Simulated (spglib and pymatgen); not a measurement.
The cell below is in an arbitrary setting: basis, origin, orientation and order of atoms are not standard.

```yaml
crystal:
  lattice:
    - [2.36176, 3.68412, -8.83789]
    - [-2.36176, 0.00000, 8.83789]
    - [11.84675, 1.84206, -8.83789]
  atoms:
    - { symbol: Cr, position: [0.46451, 0.69198, 0.13845] }
    - { symbol: Cr, position: [0.80580, 0.32851, 0.45587] }
    - { symbol: Cr, position: [0.16896, 0.65297, 0.72955] }
    - { symbol: Cr, position: [0.76006, 0.73099, 0.54735] }
    - { symbol: Cr, position: [0.12322, 0.05545, 0.82103] }
    - { symbol: Rb, position: [0.96451, 0.69198, 0.13845] }
    - { symbol: Se, position: [0.22608, 0.08715, 0.61531] }
    - { symbol: Se, position: [0.70294, 0.29681, 0.66159] }
    - { symbol: Se, position: [0.88899, 0.41961, 0.28949] }
    - { symbol: Se, position: [0.63535, 0.03192, 0.79677] }
    - { symbol: Se, position: [0.04003, 0.96435, 0.98741] }
    - { symbol: Se, position: [0.37847, 0.60639, 0.31053] }
    - { symbol: Se, position: [0.55055, 0.77757, 0.96637] }
    - { symbol: Se, position: [0.29367, 0.35204, 0.48013] }
```

Q: Reduce this cell to its standard setting and name the space group.

A: Monoclinic, point group 2/m, Pearson symbol mS28; the primitive cell holds 14 atoms. Sites, in one of the equivalent choices of origin:

Space group C2/m (No. 12); a = 18.970 Å, b = 3.684 Å, c = 9.148 Å, α = γ = 90.00°, β = 104.96°

```tsv
atom	site	symmetry	x	y	z
Rb	2b	2/m	0.0000	0.5000	0.0000
Cr	2c	2/m	0.5000	0.5000	0.5000
Cr	4i	m	0.2955	0.0000	0.1654
Cr	4i	m	0.3413	0.0000	0.5222
Se	4i	m	0.2384	0.0000	0.6567
Se	4i	m	0.4245	0.0000	0.3479
Se	4i	m	0.0860	0.0000	0.3284
Se	4i	m	0.3292	0.5000	0.0108
```

Structure: Materials Project mp-28818, relaxed with DFT. Analysis: spglib and pymatgen, 0.01 Å.
